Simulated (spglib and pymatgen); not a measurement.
```
Ca3YTi4O12
1.0
    5.40202     0.00000     0.00000
    0.00000     7.72402     0.00000
   -0.01922     0.00000     5.53332
Ca Y Ti O
3 1 4 12
Direct
  0.49090   0.50000   0.45280
  0.99180   0.00000   0.04680
  0.50920   0.00000   0.54610
  0.00790   0.50000   0.94480
  0.99870   0.24800   0.49890
  0.99870   0.75200   0.49890
  0.50170   0.75230   0.00080
  0.50170   0.24770   0.00080
  0.59120   0.50000   0.02110
  0.92140   0.50000   0.52820
  0.42270   0.00000   0.97840
  0.08000   0.00000   0.47820
  0.79980   0.78720   0.79800
  0.79980   0.21280   0.79800
  0.70230   0.20890   0.29590
  0.70230   0.79110   0.29590
  0.19750   0.29730   0.19880
  0.19750   0.70270   0.19880
  0.29240   0.70430   0.70950
  0.29240   0.29570   0.70950
```

Problem. Compute the reciprocal basis b1, b2, b3 (a_i·b_j = 2π δ_ij).

Solution. rows in 1/Å:
```
1.1631  0.0000  0.0040
0.0000  0.8135  0.0000
0.0000  0.0000  1.1355
```

Zone volume 1.074 Å⁻³.

Problem. How many irreducible k-points remain of a Γ-centred 8×6×8 mesh, with time reversal?

Solution. 136 of 384.

Coordinates from mp-1227620 of the Materials Project (computed, not measured). (spglib and pymatgen; tolerance 0.01 Å.)
